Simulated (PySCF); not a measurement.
C3H8ClFSi, SMILES C(Cl)C[Si@H](C)F.

The structure is a stationary point at ωB97X-D3(BJ)/def2-SVP. The structure was generated by enumeration; whether it is a known compound was not checked. The values are those of a single conformer.

The numbers are results of TDDFT-PBE/def2-SVPD (PySCF), not measurements.

Vertical excitations. The molecule is in vacuum.

| state | energy (eV) | λ (nm) | f | main pairs |
|---|---|---|---|---|
| S1 | 6.68 | 185 | 0.001 | HOMO→LUMO 88 % |
| S2 | 6.81 | 182 | 0.004 | HOMO−1→LUMO 79 %, HOMO−1→LUMO+1 15 % |
| S3 | 6.88 | 180 | 0.005 | HOMO→LUMO+1 86 % |
| S4 | 6.96 | 178 | 0.003 | HOMO→LUMO+2 92 % |
| S5 | 7.00 | 177 | 0.004 | HOMO−1→LUMO+1 73 %, HOMO−1→LUMO 13 % |
| S6 | 7.09 | 175 | 0.025 | HOMO−1→LUMO+2 93 % |
| S7 | 7.16 | 173 | 0.002 | HOMO−2→LUMO 65 %, HOMO→LUMO+3 23 % |
| S8 | 7.22 | 172 | 0.004 | HOMO→LUMO+3 55 %, HOMO−3→LUMO 30 %, HOMO−2→LUMO 12 % |
| S9 | 7.32 | 169 | 0.028 | HOMO−3→LUMO 64 %, HOMO→LUMO+3 18 %, HOMO−2→LUMO 11 % |
| S10 | 7.36 | 168 | 0.010 | HOMO−1→LUMO+3 89 % |
| T1 | 6.22 | 199 | 0 | HOMO→LUMO 96 % |
| T2 | 6.31 | 197 | 0 | HOMO−1→LUMO 95 % |
| T3 | 6.73 | 184 | 0 | HOMO→LUMO+1 94 % |
| T4 | 6.88 | 180 | 0 | HOMO−1→LUMO+1 87 % |
Triplets are in the Tamm–Dancoff approximation, which puts them higher than full response would, so one can lie above its singlet here.
